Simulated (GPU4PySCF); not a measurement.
GPU4PySCF input for C8H18S2, SMILES C(SSC(C)(C)C)(C)(C)C, PBE/def2-TZVPD. The structure is a stationary point at ωB97M-D3(BJ)/def2-TZVP. One conformer was computed; it need not be the lowest.

```python
import numpy as np
import cupy as cp
from pyscf import gto, lo
from gpu4pyscf import dft
from gpu4pyscf.pop import esp
from gpu4pyscf.qmmm import mbis
from gpu4pyscf.properties import polarizability

mol = gto.M(
    atom='''
    C    -2.57968064    1.34761775   -0.47963495
    C    -2.11043904    0.05876187    0.18307314
    C    -3.20984245   -1.00031403    0.12911353
    C    -1.69211356    0.32327591    1.61905095
    S    -0.74976160   -0.69257949   -0.81847583
    S     0.74976160    0.69257950   -0.81847582
    C     2.11043905   -0.05876187    0.18307314
    C     3.20984245    1.00031404    0.12911354
    C     2.57968063   -1.34761775   -0.47963496
    C     1.69211355   -0.32327592    1.61905095
    H    -3.42437185    1.76032670    0.07554858
    H    -2.89241916    1.16516593   -1.50644099
    H    -1.78272943    2.08985768   -0.48665683
    H    -2.88513970   -1.93021686    0.59532048
    H    -4.08599338   -0.63592956    0.66679711
    H    -3.50458999   -1.21091566   -0.89865827
    H    -2.53056568    0.75798429    2.16645771
    H    -0.86358401    1.02765177    1.65352210
    H    -1.39304750   -0.59554025    2.12010735
    H     2.88513970    1.93021686    0.59532050
    H     4.08599337    0.63592956    0.66679711
    H     3.50458999    1.21091565   -0.89865826
    H     3.42437186   -1.76032671    0.07554857
    H     1.78272943   -2.08985768   -0.48665684
    H     2.89241916   -1.16516593   -1.50644100
    H     0.86358401   -1.02765177    1.65352210
    H     1.39304750    0.59554023    2.12010735
    H     2.53056568   -0.75798430    2.16645771
    ''',
    basis='def2-TZVPD',
    charge=0,
    spin=0,
    max_memory=12000,
    verbose=4,
)
mf = dft.RKS(mol, xc='pbe').density_fit(auxbasis='def2-universal-jkfit')
mf.grids.atom_grid = (99, 590)
mf.conv_tol = 1e-10
mf.max_cycle = 100
mf.kernel()
print('orbital energies / hartree', mf.mo_energy.get()[max(0, mol.nelectron // 2 - 10):mol.nelectron // 2 + 6].round(5))

# [left out here: the lines that compute and print the populations, bond orders and multipoles]
```

Program output:

```
PySCF version 2.14.0
CUDA Environment
    CuPy 14.2.0
    CUDA Path x86_64-linux
    CUDA Build Version 12090
    CUDA Driver Version 13020
    CUDA Runtime Version 12090
CUDA toolkit
    cuSolver (11, 7, 5)
    cuBLAS 120903
    cuTENSOR 20800
Device info
    Device name b'NVIDIA H100 80GB HBM3'
    Device global memory 79.18 GB
    CuPy memory fraction 0.9
    Num. Devices 1
GPU4PySCF 1.9.2
GPU4PySCF path  gpu4pyscf

[INPUT] verbose = 4
[INPUT] num. atoms = 28
[INPUT] num. electrons = 98
[INPUT] charge = 0
[INPUT] spin (= nelec alpha-beta = 2S) = 0
[INPUT] symmetry False subgroup None
[INPUT] Mole.unit = angstrom
[INPUT] Symbol           X                Y                Z      unit          X                Y                Z       unit  Magmom
[INPUT]  1 C     -2.579680640000   1.347617750000  -0.479634950000 AA   -4.874889898443   2.546628468103  -0.906378695269 Bohr   0.0
[INPUT]  2 C     -2.110439040000   0.058761870000   0.183073140000 AA   -3.988151788190   0.111043840867   0.345958095364 Bohr   0.0
[INPUT]  3 C     -3.209842450000  -1.000314030000   0.129113530000 AA   -6.065723133503  -1.890319555260   0.243989210676 Bohr   0.0
[INPUT]  4 C     -1.692113560000   0.323275910000   1.619050950000 AA   -3.197631200063   0.610902932570   3.059562877217 Bohr   0.0
[INPUT]  5 S     -0.749761600000  -0.692579490000  -0.818475830000 AA   -1.416844082716  -1.308785555591  -1.546695158276 Bohr   0.0
[INPUT]  6 S      0.749761600000   0.692579500000  -0.818475820000 AA    1.416844082716   1.308785574488  -1.546695139379 Bohr   0.0
[INPUT]  7 C      2.110439050000  -0.058761870000   0.183073140000 AA    3.988151807087  -0.111043840867   0.345958095364 Bohr   0.0
[INPUT]  8 C      3.209842450000   1.000314040000   0.129113540000 AA    6.065723133503   1.890319574157   0.243989229573 Bohr   0.0
[INPUT]  9 C      2.579680630000  -1.347617750000  -0.479634960000 AA    4.874889879545  -2.546628468103  -0.906378714167 Bohr   0.0
[...]
MBIS shell 37 from atom 25 H has population = 0.830239934742925 and width = 0.3756779288243108
MBIS shell 38 from atom 26 H has population = 0.8493518330373488 and width = 0.38085837946507606
MBIS shell 39 from atom 27 H has population = 0.8568863239219654 and width = 0.38452047839451053
MBIS Charge (a.u.)
C     -0.46775522
C      0.18189187
C     -0.46492712
C     -0.47523357
S     -0.18259669
S     -0.18259669
C      0.18189187
C     -0.46492712
C     -0.46775522
C     -0.47523357
H      0.13866960
H      0.15848694
H      0.17387132
H      0.15924604
H      0.15174350
H      0.16309890
H      0.14311369
H      0.16976007
H      0.15064818
H      0.15924604
H      0.15174350
H      0.16309891
H      0.13866959
H      0.17387132
H      0.15848694
H      0.16976008
H      0.15064818
H      0.14311369
MBIS Dipole x y z (a.u.)
C      0.03064091    -0.06059560     0.02428878
C     -0.01584768     0.01529033     0.01460887
C      0.06038548     0.04451909    -0.00349983
C     -0.01433427    -0.01478363    -0.06841142
S     -0.01728193     0.00161914    -0.03964260
S      0.01728193    -0.00161914    -0.03964260
C      0.01584768    -0.01529033     0.01460887
C     -0.06038548    -0.04451908    -0.00349983
C     -0.03064091     0.06059560     0.02428878
C      0.01433426     0.01478363    -0.06841142
H     -0.03110913     0.00850743     0.02649028
H     -0.00565563    -0.01769407    -0.03991943
H      0.04170181     0.01955093     0.00014684
H      0.02424483    -0.03247364     0.01728294
H     -0.02879644     0.02218596     0.02258264
H     -0.00104305    -0.00271722    -0.04442325
H     -0.03630105     0.01588237     0.01241027
H      0.03548716     0.02474473    -0.01214631
H      0.01075981    -0.03970071     0.00987459
H     -0.02424483     0.03247364     0.01728294
H      0.02879644    -0.02218596     0.02258264
H      0.00104305     0.00271721    -0.04442325
H      0.03110913    -0.00850743     0.02649028
H     -0.04170181    -0.01955093     0.00014684
H      0.00565563     0.01769407    -0.03991944
H     -0.03548716    -0.02474473    -0.01214630
H     -0.01075981     0.03970071     0.00987460
H      0.03630105    -0.01588237     0.01241027
MBIS Quadrupole xx yy zz xy xz yz (a.u.)
C     -5.14597707    -5.22714288    -5.14915950     0.03488532    -0.03195010     0.01439106
C     -4.08797786    -4.09511855    -4.10905801     0.01531663    -0.00148955     0.00020583
C     -5.20273254    -5.17595087    -5.15002247    -0.05343323    -0.01026988     0.01547281
C     -5.17055995    -5.19411409    -5.25989380    -0.00234071    -0.01534384    -0.02878320
S    -10.55752602   -10.60854712   -10.71963113     0.07393878    -0.23265887     0.16721017
S    -10.55752604   -10.60854713   -10.71963115     0.07393878     0.23265887    -0.16721017
C     -4.08797786    -4.09511856    -4.10905801     0.01531663     0.00148955    -0.00020583
C     -5.20273252    -5.17595085    -5.15002246    -0.05343323     0.01026988    -0.01547281
C     -5.14597707    -5.22714288    -5.14915950     0.03488532     0.03195010    -0.01439106
C     -5.17055994    -5.19411408    -5.25989378    -0.00234071     0.01534384     0.02878320
H     -0.51753093    -0.50383081    -0.50799591     0.00302015     0.00687805    -0.00817914
H     -0.47984867    -0.46998424    -0.48779963    -0.00257418    -0.00610457    -0.00195484
H     -0.45460377    -0.46037344    -0.45385286    -0.00669921    -0.00212988    -0.00338658
H     -0.46818420    -0.48389026    -0.48026879     0.00433137    -0.00087010     0.00688275
H     -0.49827147    -0.48658766    -0.49520627     0.00831326     0.00641461    -0.00081799
H     -0.46924759    -0.46883610    -0.48053996     0.00270559    -0.00793967    -0.00284988
H     -0.50921837    -0.50451918    -0.49853714     0.00457707     0.01053672    -0.00302983
H     -0.46453102    -0.46946129    -0.45723841    -0.00621847    -0.00136706    -0.00131541
H     -0.48804264    -0.49505937    -0.48394863     0.00360217     0.00112800     0.01000052
H     -0.46818419    -0.48389025    -0.48026878     0.00433137     0.00087010    -0.00688275
H     -0.49827147    -0.48658765    -0.49520626     0.00831326    -0.00641461     0.00081799
H     -0.46924759    -0.46883609    -0.48053995     0.00270559     0.00793967     0.00284988
H     -0.51753095    -0.50383083    -0.50799593     0.00302015    -0.00687805     0.00817914
H     -0.45460377    -0.46037343    -0.45385285    -0.00669921     0.00212987     0.00338658
H     -0.47984867    -0.46998424    -0.48779964    -0.00257418     0.00610457     0.00195484
H     -0.46453101    -0.46946128    -0.45723840    -0.00621847     0.00136706     0.00131541
H     -0.48804263    -0.49505936    -0.48394862     0.00360217    -0.00112800    -0.01000052
H     -0.50921838    -0.50451919    -0.49853715     0.00457707    -0.01053672     0.00302983
MBIS Octupole xxx yyy zzz xxy xxz xyy xyz xzz yyz yzz (a.u.)
C      0.35996306    -0.12031971     0.26901169    -0.19171702    -0.06535961    -0.17130033     0.00031190     0.23810760    -0.19660340    -0.03774124
C     -0.07680641    -0.04972807    -0.14092991     0.18265224     0.10098745     0.12524991     0.00031190    -0.14535194     0.11128985    -0.05794035
C      0.28190072     0.24670773     0.09150979    -0.24679073    -0.07452299    -0.10065795     0.00031190     0.29298376    -0.13868794     0.17452284
C     -0.00264495    -0.05299406     0.05882070    -0.16449468    -0.24450185    -0.13051291     0.00031190     0.17962003    -0.29901387     0.12342357
S      0.00849508    -0.12483671    -0.60654638    -0.65566753    -0.40494254    -0.44596397     0.00031190     0.53376050    -0.67369117     0.02397712
S     -0.00849507     0.12483673    -0.60654637     0.65566753    -0.40494253     0.44596397     0.00031190    -0.53376049    -0.67369116    -0.02397713
C      0.07680641     0.04972807    -0.14092991    -0.18265225     0.10098745    -0.12524991     0.00031190     0.14535194     0.11128985     0.05794035
C     -0.28190072    -0.24670772     0.09150980     0.24679074    -0.07452299     0.10065795     0.00031190    -0.29298376    -0.13868793    -0.17452284
C     -0.35996308     0.12031970     0.26901168     0.19171702    -0.06535961     0.17130032     0.00031190    -0.23810761    -0.19660341     0.03774123
C      0.00264494     0.05299406     0.05882069     0.16449468    -0.24450184     0.13051291     0.00031190    -0.17962004    -0.29901387    -0.12342357
H      0.01326063    -0.02597978     0.01551683    -0.01211726     0.00344764    -0.00403739     0.00031190     0.01049935    -0.00181846    -0.00562316
H      0.02446014    -0.02481016     0.00148240    -0.01292546    -0.00217682    -0.00043138     0.00031190     0.00944325    -0.00209580    -0.00855499
H      0.03624723    -0.01621836     0.00614357    -0.00368406    -0.00874655     0.01129595     0.00031190     0.01734191    -0.00490888    -0.00733725
H      0.03373903     0.00958652    -0.00116877    -0.00394646    -0.00659762     0.00828537     0.00031190     0.01598555    -0.00174996     0.00710057
H      0.01803246     0.02215562     0.00834410     0.00158113     0.00161030     0.00216304     0.00031190     0.01204859    -0.00598970     0.01091591
H      0.03295355     0.01911545    -0.01121931    -0.00371164    -0.00757846     0.00557475     0.00031190     0.01359864    -0.00653891     0.00354780
H     -0.00414612    -0.00583139    -0.02232125    -0.00809360    -0.01082326    -0.00676697     0.00031190     0.00174752    -0.01649377     0.00293376
H      0.02180247    -0.00108683    -0.02474067    -0.00118409    -0.01525683     0.00273436     0.00031190     0.00327369    -0.01610376    -0.00130685
H     -0.00438009    -0.00704879    -0.01855827    -0.00856950    -0.01153995    -0.00243489     0.00031190     0.00571907    -0.01113130    -0.00121412
H     -0.03373903    -0.00958652    -0.00116877     0.00394646    -0.00659762    -0.00828537     0.00031190    -0.01598555    -0.00174996    -0.00710057
H     -0.01803246    -0.02215563     0.00834410    -0.00158113     0.00161030    -0.00216304     0.00031190    -0.01204859    -0.00598970    -0.01091591
H     -0.03295355    -0.01911546    -0.01121931     0.00371164    -0.00757846    -0.00557475     0.00031190    -0.01359864    -0.00653891    -0.00354780
H     -0.01326063     0.02597978     0.01551683     0.01211726     0.00344764     0.00403739     0.00031190    -0.01049936    -0.00181846     0.00562316
H     -0.03624723     0.01621836     0.00614357     0.00368406    -0.00874655    -0.01129595     0.00031190    -0.01734190    -0.00490888     0.00733725
H     -0.02446014     0.02481016     0.00148240     0.01292546    -0.00217682     0.00043138     0.00031190    -0.00944325    -0.00209580     0.00855499
H     -0.02180247     0.00108683    -0.02474067     0.00118409    -0.01525683    -0.00273436     0.00031190    -0.00327369    -0.01610376     0.00130685
H      0.00438009     0.00704879    -0.01855827     0.00856950    -0.01153995     0.00243489     0.00031190    -0.00571907    -0.01113130     0.00121412
H      0.00414612     0.00583139    -0.02232125     0.00809361    -0.01082327     0.00676697     0.00031190    -0.00174752    -0.01649378    -0.00293376
MBIS radial moments <r^2> <r^3> <r^4> (a.u.)
C     15.52227945    39.57629910   123.34287036
C     12.29215442    29.81034360    88.12592257
C     15.52870587    39.65084266   123.90280999
C     15.62456785    40.01599969   125.38983900
S     31.88570427    88.57943729   306.30453387
S     31.88570432    88.57943750   306.30453480
C     12.29215444    29.81034366    88.12592281
C     15.52870583    39.65084248   123.90280917
C     15.52227945    39.57629913   123.34287051
C     15.62456781    40.01599954   125.38983843
H      1.52935766     2.95298348     6.91017397
H      1.43763254     2.70876811     6.16896355
H      1.36883007     2.52641319     5.62221916
H      1.43234324     2.69387578     6.12615711
H      1.48006540     2.82809079     6.54658629
H      1.41862364     2.65998442     6.02913876
H      1.51227469     2.90977280     6.78505968
H      1.39123071     2.58998372     5.82253914
H      1.46705064     2.78225302     6.37807353
H      1.43234322     2.69387572     6.12615695
H      1.48006538     2.82809075     6.54658615
H      1.41862363     2.65998439     6.02913868
H      1.52935771     2.95298363     6.91017443
H      1.36883005     2.52641312     5.62221899
H      1.43763255     2.70876814     6.16896361
H      1.39123068     2.58998364     5.82253890
H      1.46705061     2.78225296     6.37807336
H      1.51227473     2.90977289     6.78505993
MBIS charges [-0.4678  0.1819 -0.4649 -0.4752 -0.1826 -0.1826  0.1819 -0.4649 -0.4678
 -0.4752  0.1387  0.1585  0.1739  0.1592  0.1517  0.1631  0.1431  0.1698
  0.1506  0.1592  0.1517  0.1631  0.1387  0.1739  0.1585  0.1698  0.1506
  0.1431]
static polarisability / bohr^3 [[189.434   2.884   0.   ]
 [  2.884 131.411  -0.   ]
 [  0.     -0.    131.337]]
```

The calculation finished and met its thresholds.
